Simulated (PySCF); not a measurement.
Gas-phase reaction: Si₂H₆ + C₃H₅ (allyl) → CH₃SiH₂ + vinylsilane

Computed with PySCF and rigid-rotor harmonic-oscillator thermochemistry at 1 bar. † marks an energy on the PBE0/def2-TZVP geometry and frequencies; other levels use their own. CCSD(T) freezes the core. 6-31G* has spherical d functions here. Open shells (unrestricted): C₃H₅ (allyl) (multiplicity 2), CH₃SiH₂ (multiplicity 2); the rest are closed-shell singlets. B3LYP is the form with VWN-RPA correlation. CH₃SiH₂: computed as isolated molecules; such fragments, hydroxides, amides, oligomers or adducts are transient or little studied in the gas. CCSD(T) isn't extrapolated to the basis-set limit. Warning, spin contamination: C₃H₅ (allyl) (CCSD(T)/def2-SVP†).

PBE0/def2-QZVP† gives ΔH°(298 K) = 2 kJ.

### Question
What do ωB97X-V/def2-TZVP†, B3LYP/6-31G*, CCSD(T)/def2-SVP† give?

### Answer
ωB97X-V/def2-TZVP†: 2 kJ; B3LYP/6-31G*: 8 kJ; CCSD(T)/def2-SVP†: -2 kJ. For scale, ΔH°(298 K) is 2 kJ at this level, -6 kJ at ωB97M-V/def2-TZVP†, and runs from -46 to 36 kJ over the 19 levels computed.
